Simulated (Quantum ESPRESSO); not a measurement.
Worked example: self-consistent single point of Zr (P-3m1, 2 atoms in the cell) in Quantum ESPRESSO.

Level of theory: PBE, SSSP 1.1.2 efficiency (PBE) pseudopotentials (plane waves; Quantum ESPRESSO).

```yaml
crystal:
  lattice:
    - [3.24615, 0.00000, 0.00000]
    - [-1.62308, 2.81125, 0.00000]
    - [0.00000, 0.00000, 5.17575]
  atoms:
    - { symbol: Zr, position: [0.33333, 0.66667, 0.25966] }
    - { symbol: Zr, position: [0.66667, 0.33333, 0.75000] }
```

Reference input (self-consistent single point, DFT, PBE, plane waves, SSSP 1.1.2 efficiency (PBE) pseudopotentials): ecutwfc = 40 Ry; ecutrho = 320 Ry; occupations = smearing; smearing = gauss; degauss = 0.0073499 Ry; potentials = {Zr: Zr_pbe_v1.uspp.F.UPF}; K_POINTS = automatic 7 7 4 0 0 0; conv_thr = 1e-10 Ry. This run's input differs from it in these lines:

```diff
@@ -18,3 +18,3 @@
    smearing = 'gauss',
-   degauss = 0.0073499,
+   degauss = 0.02205,
 /
@@ -29,3 +29,3 @@
 K_POINTS {automatic}
-7 7 4  0 0 0
+19 19 10  0 0 0
```

Output (repeated stretches shortened):

```
     Self-consistent Calculation

     iteration #  1     ecut=    40.00 Ry     beta= 0.70

     Threshold (ethr) on eigenvalues was too large:
     Diagonalizing with lowered threshold

     negative rho (up, down):  1.249E-01 0.000E+00

     total energy              =    -198.30103436 Ry
     estimated scf accuracy    <       0.03804566 Ry

     iteration #  2     ecut=    40.00 Ry     beta= 0.70

     negative rho (up, down):  1.260E-01 0.000E+00

     total energy              =    -198.30634341 Ry
     estimated scf accuracy    <       0.00624933 Ry

     iteration #  3     ecut=    40.00 Ry     beta= 0.70

     negative rho (up, down):  1.263E-01 0.000E+00

     total energy              =    -198.30761661 Ry
     estimated scf accuracy    <       0.00634710 Ry

   [... 6 blocks of this kind left out ...]

     iteration # 10     ecut=    40.00 Ry     beta= 0.70

     negative rho (up, down):  1.264E-01 0.000E+00

     total energy              =    -198.30877987 Ry
     estimated scf accuracy    <          1.8E-10 Ry

     iteration # 11     ecut=    40.00 Ry     beta= 0.70

     negative rho (up, down):  1.264E-01 0.000E+00
     End of self-consistent calculation

     Number of k-points >= 100: set verbosity='high' to print the bands.

     the Fermi energy is    13.8873 ev

!    total energy              =    -198.30877987 Ry
     estimated scf accuracy    <          2.7E-11 Ry
     smearing contrib. (-TS)   =      -0.00691929 Ry
     internal energy E=F+TS    =    -198.30186058 Ry

     convergence has been achieved in  11 iterations

     negative rho (up, down):  1.264E-01 0.000E+00

     Forces acting on atoms (cartesian axes, Ry/au):

     atom    1 type  1   force =     0.00000000    0.00000000   -0.00777597
     atom    2 type  1   force =     0.00000000    0.00000000    0.00777597

     Total force =     0.010997     Total SCF correction =     0.000008

     negative rho (up, down):  1.264E-01 0.000E+00
          total   stress  (Ry/bohr**3)                   (kbar)     P=       -7.29
  -0.00006280   0.00000000   0.00000000           -9.24        0.00        0.00
   0.00000000  -0.00006280  -0.00000000            0.00       -9.24       -0.00
   0.00000000  -0.00000000  -0.00002312            0.00       -0.00       -3.40

   JOB DONE.
```

The run converged in 11 iterations. Against the reference run the free energy drops by 22.5 meV/atom, the pressure stays near -0.73 GPa while the zz stress (positive for compression) goes from -0.84 to -0.34 GPa and the largest force goes from 0.172 to 0.200 eV/Å.

The starting cell has typed, rounded lattice constants, without a prior relaxation at this level. Its lattice was rescaled by up to half a per cent. One atom was moved a little off its site on purpose.

Cost on one core of a shared machine: roughly 2 min.
